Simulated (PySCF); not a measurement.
Gas-phase reaction: 2 H2O + 2 FO = 2 H2O2 + F2

Energies from PySCF, thermal terms from the rigid-rotor harmonic-oscillator model, ideal gas at 1 bar. Table values come from the NASA 1993 polynomials. † marks an energy on the PBE0/def2-TZVP geometry and frequencies. CCSD(T) freezes the core. Open shells (unrestricted): FO (multiplicity 2); the rest are closed-shell singlets. Spin-orbit splitting is ignored; it lowers the true energy and changes the entropy of FO. CCSD(T) isn't extrapolated to the basis-set limit. The table's entry may be an old estimate for FO (not checked at source).

CCSD(T)/def2-SVP† gives ΔH°(298 K) = -3.3 kJ.

**Question.** What does r2SCAN/def2-TZVP† give, and where does the table lie?

**Answer.** r2SCAN/def2-TZVP†: 17.3 kJ. Table: -6.5 kJ.
